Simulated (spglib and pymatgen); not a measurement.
Simulated powder pattern, Co Kα, λ = 1.79026 Å (kinematic, ideal powder, no thermal factors, no anomalous dispersion; the 14 strongest lines at most, above 1 %, up to 2θ = 90°):

```
2θ (°)  I/Imax (%)
------  ----------
29.00           70
44.67           41
44.68           44
44.69           36
44.71           73
47.71           50
47.76           53
47.78           55
48.97           50
48.98           52
49.01           53
52.57          100
54.92           39
54.95           34
```

Problem. Which structure gives this pattern?
A) PrYNi4, F-43m (No. 216), a = b = c = 7.2960 Å, α = β = γ = 90.00°
B) Y2(AlNi)5, Pm (No. 6), a = 8.8412 Å, b = 4.0429 Å, c = 15.3313 Å, α = γ = 90.00°, β = 90.05°
C) YAlFe, Imma (No. 74), a = 5.3454 Å, b = 5.5053 Å, c = 7.4447 Å, α = β = γ = 90.00°
D) CeYNi4, F-43m (No. 216), a = b = c = 7.1812 Å, α = β = γ = 90.00°

Solution. B, Y2(AlNi)5, Pm (No. 6), a = 8.8412 Å, b = 4.0429 Å, c = 15.3313 Å, α = γ = 90.00°, β = 90.05°

Other candidates: PrYNi4, DFT-relaxed, Materials Project mp-1219745; CeYNi4, DFT-relaxed, Materials Project mp-1226560; YAlFe, DFT-relaxed, Materials Project mp-1215937.

Coordinates from mp-1216255 of the Materials Project (computed, not measured). (spglib and pymatgen; tolerance 0.01 Å.)
